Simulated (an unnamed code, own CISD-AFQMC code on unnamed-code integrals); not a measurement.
HBO, SMILES `B=O` (lower singlet) (charge 0, multiplicity 1). This singlet lies 5.04 eV below the relaxed triplet at the level composite: frozen-core CCSD(T) with HF/cc-pV5Z and the correlation energy extrapolated as X^-3 from cc-pVQZ and cc-pV5Z, plus phaseless AFQMC minus CCSD(T) in cc-pVTZ // B3LYP-D3(BJ)/def2-TZVP (unnamed code).

Cartesian coordinates (Å):
```xyz
3

B     -0.0103    -0.0001     0.0000
O      1.1886     0.0072     0.0000
H     -1.1783    -0.0071     0.0000
```
Charge 0, multiplicity 1.

Frozen-core energies in cc-pVDZ from the unnamed code at a geometry from B3LYP-D3(BJ)/def2-TZVP; the HF reference has <S^2> = 0.00 and the T1 diagnostic is 0.022.

| level | energy (Ha) |
|---|---|
| HF | -100.17404 |
| MP2 | -100.44169 |
| CCSD | -100.44926 |
| CCSD(T) | -100.45830 |

Question: Estimate the energies of CCSDT, CCSDT(Q), phaseless AFQMC, CISD trial (own CISD-AFQMC code on the unnamed code integrals; ±0.40 mHa) and CCSDTQ, and give each level's difference from CCSDTQ.

Answer: 
| level | energy (Ha) | difference from CCSDTQ (mHa) |
|---|---|---|
| MP2 | -100.44169 | 17.98 |
| CCSD | -100.44926 | 10.41 |
| CCSD(T) | -100.45830 | 1.37 |
| CCSDT | -100.45884 | 0.83 |
| CCSDT(Q) | -100.45987 | -0.20 |
| phaseless AFQMC, CISD trial (own CISD-AFQMC code on the unnamed code integrals; ±0.40 mHa) | -100.45986 | -0.19 |
| CCSDTQ | -100.45967 | 0.00 |
